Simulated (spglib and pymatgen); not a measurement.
# CrP2W in Pmc2₁

Space group Pmc2₁ (No. 26); a = 3.172 Å, b = 6.082 Å, c = 5.510 Å, α = 90.00°, β = 90.00°, γ = 90.00°

| atom | site | symmetry | x | y | z |
|---|---|---|---|---|---|
| Cr | 2b | m.. | 0.5000 | 0.0651 | 0.9881 |
| P | 2b | m.. | 0.5000 | 0.2984 | 0.3193 |
| P | 2a | m.. | 0.0000 | 0.1657 | 0.6866 |
| W | 2a | m.. | 0.0000 | 0.4426 | 0.0060 |

### Question
Do the factor-group analysis of the Γ-point phonons.

### Answer
Point group mm2, 8 atoms in the primitive cell, 24 modes. Γ = 8A1 + 4A2 + 4B1 + 8B2. Acoustic: A1 + B1 + B2. IR active: 7A1 + 3B1 + 7B2. Raman active: 7A1 + 4A2 + 3B1 + 7B2. Silent: none. (Labels as in phonopy's character tables, standard setting.)

### Question
Which tensor components does the point group allow?

### Answer
```
Property                                                                                Value
------------------------  -------------------------------------------------------------------
Point group                                                                               mm2
Centre of inversion                                                                        no
Chiral (Sohncke) group                                                                     no
Spontaneous polarisation                                                allowed, components z
Dielectric tensor                                       3 independent; non-zero ε11, ε22, ε33
Piezoelectric tensor                          5 independent; non-zero d15, d24, d31, d32, d33
Elastic tensor            9 independent; non-zero C11, C12, C13, C22, C23, C33, C44, C55, C66
```

(Cartesian frame: a along x, b in the xy plane; Voigt indices.)

The structure is the DFT-relaxed one (GGA, GGA+U or r2SCAN) of Materials Project entry mp-1226189. (spglib and pymatgen; tolerance 0.01 Å.)
